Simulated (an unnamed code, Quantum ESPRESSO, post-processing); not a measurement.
# Tuning the work function of Nb(100), part 2 of 2

Wanted: work-function changes of Nb(100) along a row of adsorbates.

Quantum ESPRESSO 7.5; plane-wave DFT, LDA, GBRV ultrasoft pseudopotentials; geometry by the unnamed code with PAW datasets.

So far. Step 9 (Ground state, Sn overlayer): More iterations help only where the error still falls; otherwise the mixing, the start or the set-up has to change. Step 10 (Geometry from the unnamed code, Pb overlayer): The relaxation lowers the energy by 10 meV an atom. Held were the atoms numbered 1, 2 and 3; the forces quoted are those on the free ones.

### 11. Self-consistent run, Pb overlayer

Level of this step: plane-wave DFT, LDA, GBRV ultrasoft pseudopotentials (Quantum ESPRESSO 7.5).

Pb.esm.in

```
&control
  prefix = 'Pb.esm'
  outdir = './out'
  pseudo_dir = './pseudo'
  calculation = 'scf'
  tprnfor = .true.
/
&system
  ibrav = 0
  nat = 6
  ntyp = 2
  ecutwfc = 40
  ecutrho = 200
  occupations = 'smearing'
  smearing = 'mv'
  degauss = 0.02
  assume_isolated = 'esm'
  esm_bc = 'bc1'
/
&electrons
  conv_thr = 1e-07
  mixing_beta = 0.4
  electron_maxstep = 120
  mixing_mode = 'local-TF'
/
ATOMIC_SPECIES
  Nb  92.9064  nb_lda_v1.uspp.F.UPF
  Pb  207.2000  pb_lda_v1.uspp.F.UPF
CELL_PARAMETERS angstrom
  3.30000000000000 0.00000000000000 0.00000000000000
  0.00000000000000 3.30000000000000 0.00000000000000
  0.00000000000000 0.00000000000000 25.60000000000000
ATOMIC_POSITIONS crystal
  Nb  0.000000000000 0.000000000000 -0.168365307050
  Nb  0.500000000000 0.500000000000 -0.103912182050
  Nb  0.000000000000 0.000000000000 -0.039459057050
  Nb  0.500000000000 0.500000000000 0.025885311053
  Nb  -0.000000000000 0.000000000000 0.084928648902
  Pb  0.500000000000 0.500000000000 0.168365307050
K_POINTS automatic
  8 8 1 0 0 0
```

Command:

```bash
$ OMP_NUM_THREADS=1 mpirun -n 4 pw.x -nk 4 -in Pb.esm.in > Pb.esm.out
```

Numbers from this step:

```
free energy                                                    : -10262.4237 eV
Fermi energy                                                   : -4.214 eV
vacuum line at the lower end of the cell, over the Fermi level : 3.962 eV
vacuum line at the upper end of the cell, over the Fermi level : 4.466 eV
```

Electrostatic potential energy of an electron; zero at the Fermi level. Potential energy, planar mean against z:

| z (Å) | potential energy, planar mean (eV) |
| --- | --- |
| -12.5 | 3.96 |
| -12.0 | 3.96 |
| -11.5 | 3.96 |
| -11.0 | 3.96 |
| -10.5 | 3.96 |
| -10.0 | 3.96 |
| -9.5 | 3.96 |
| -9.0 | 3.96 |
| -8.5 | 3.96 |
| -8.0 | 3.95 |
| -7.5 | 3.92 |
| -7.0 | 3.83 |
| -6.5 | 3.58 |
| -6.0 | 2.89 |
| -5.5 | 0.996 |
| -5.0 | -5.12 |
| -4.5 | -19.1 |
| -4.0 | -16.7 |
| -3.5 | -6.42 |
| -3.0 | -15.4 |
| -2.5 | -19.8 |
| -2.0 | -7.93 |
| -1.5 | -11.5 |
| -1.0 | -21.0 |
| -0.5 | -10.8 |
| 0.0 | -7.44 |
| 0.5 | -19.3 |
| 1.0 | -15.9 |
| 1.5 | -9.22 |
| 2.0 | -19.9 |
| 2.5 | -15.5 |
| 3.0 | -3.24 |
| 3.5 | -4.31 |
| 4.0 | -12.9 |
| 4.5 | -14.1 |
| 5.0 | -5.11 |
| 5.5 | 1.96 |
| 6.0 | 3.76 |
| 6.5 | 4.26 |
| 7.0 | 4.41 |
| 7.5 | 4.45 |
| 8.0 | 4.46 |
| 8.5 | 4.46 |
| 9.0 | 4.46 |
| 9.5 | 4.47 |
| 10.0 | 4.47 |
| 10.5 | 4.47 |
| 11.0 | 4.47 |
| 11.5 | 4.47 |
| 12.0 | 4.47 |
| 12.5 | 4.47 |

The covered face stands at 4.47 eV against 3.86 eV when clean.

Inside the slab this potential holds the local part of the pseudopotentials, which can be repulsive at the nuclei; only its value in the vacuum has a meaning of its own.

### 12. Projected density of states, Pb overlayer

Pb.pdos.in

```
&projwfc
  prefix = 'Pb.esm'
  outdir = './out'
  filpdos = 'Pb.pdos'
  Emin = -12.214
  Emax = -0.214
  DeltaE = 0.1
  ngauss = 0
  degauss = 0.01
/
```

Command:

```bash
$ OMP_NUM_THREADS=1 mpirun -n 4 projwfc.x -in Pb.pdos.in > Pb.pdos.out
```

Read from the output:

| Property | Result |
| --- | --- |
| spilling of the projection | 8.00e-4 |

Projected DOS an atom over height of the atomic layer and energy from the Fermi level. Columns are the atomic layers from the bottom up.

Values in states/eV, 22 rows by 6 columns, each cell a mean:
```
1.51 0.41 0.57 0.26 0.98 0.17
1.96 0.67 0.67 0.49 1.21 0.28
2.96 1.08 0.83 1.08 1.71 0.89
1.78 1.00 0.89 1.23 1.59 0.75
1.75 1.17 1.28 1.21 1.36 0.55
1.59 1.17 1.40 1.37 1.57 0.65
1.59 1.72 2.05 1.94 1.41 0.48
1.40 1.57 0.95 1.21 1.39 0.76
1.06 1.35 0.95 1.00 1.08 0.55
1.27 1.55 1.37 1.35 1.18 0.55
0.72 1.26 1.45 1.34 0.96 0.47
0.36 0.67 0.84 0.77 0.54 0.27
0.15 0.19 0.19 0.21 0.23 0.21
0.09 0.16 0.17 0.13 0.07 0.02
0.04 0.07 0.08 0.06 0.03 0.01
0.05 0.08 0.09 0.07 0.04 0.01
0.01 0.01 0.01 0.01 0.01 0.00
0.00 0.00 0.00 0.00 0.01 0.06
0.00 0.00 0.00 0.01 0.04 0.20
0.00 0.00 0.00 0.01 0.04 0.19
0.00 0.00 0.00 0.01 0.08 0.30
0.00 0.00 0.00 0.02 0.17 0.57
```
Columns: height of the atomic layer (Å) from -4.31 to 4.31 (not evenly spaced); rows upwards: energy from the Fermi level (eV) from -8.00 to 1.30.

The atomic orbitals miss 0.1 % of the occupied states; for empty states the projections can miss much more.

### 13. The series side by side

Against the clean face, with Pauling's electronegativity for orientation:

| overlayer | electronegativity | height over the top plane (Å) | change of work function (eV) | step from the unnamed code's dipole (eV) |
| --- | --- | --- | --- | --- |
| Si | 1.9 | 1.08 | +0.79 | +0.91 |
| Pb | 2.33 | 2.14 | +0.61 | +0.58 |

All levels:

| level | covered face (eV) | bare face (eV) | unnamed code, covered face (eV) | dipole by the unnamed code (e Å) |
| --- | --- | --- | --- | --- |
| clean | 3.86 | 3.988 | 3.585 | 0.008713 |
| Si | 4.655 | 3.981 | 4.492 | -0.04606 |
| Sn | - | - | 4.104 | -0.02361 |
| Pb | 4.466 | 3.962 | 4.148 | -0.02624 |

### 14. A check by hand

Under Si the faces differ by +0.67 eV. By the Helmholtz relation p = −Δφ A/180.95 = -0.0405 e Å a cell, or -0.19 D; the unnamed code's dipole is -0.0461 e Å.

### 15. Results

* work function of the clean face: 3.86 eV
* change under Si: +0.79 eV
* change under Pb: +0.61 eV

On a clean face of 3.86 eV the changes run from +0.61 eV (Pb) to +0.79 eV (Si) (LDA, GBRV ultrasoft). Of 4 overlayers planned, 2 are shown; the others were not run or did not converge. The bare face moves by 0.03 eV over the row; it should not move at all, so the changes above are uncertain by about as much. Full 1×1 monolayers on one site are model structures; at this coverage neighbours depolarise each other, and real layers may take other sites or reconstruct. The upper layers were relaxed under PBE at the tabulated lattice constant. Spin-orbit coupling is left out; depending on the atoms that carry the levels of interest, it can split and shift them by tenths of an eV to an eV or more.

Computed beside measured:

```
                             quantity  measured  LDA, GBRV ultrasoft, clean
work function (clean (100) face) (eV)      3.97             3.86 (-0.11 eV)
```

Measured values from arxiv:1902.07811 (2019).

**Verdict.** The work function is off by -0.11 eV: good agreement. The grades are ours: good and fair within 3 and 7 % for the work function. Other measurements of the same face can differ from the value quoted by 0.1 to 0.2 eV.

[Logs are printed without paths, hosts, clocks, repeated set-up lines and the standing remarks that a program may print on its own settings, such as how far it seeks lower states.]

[Hosts, paths, dates, database ids (printed as entryN), source tags and the programs' standing remarks are cut or masked in the printed files.]

[Maps of the electrostatic potential energy from the unnamed code leave out the sawtooth potential of an applied field or a dipole correction, so their vacuum need not be flat; planar profiles and work functions include it.]
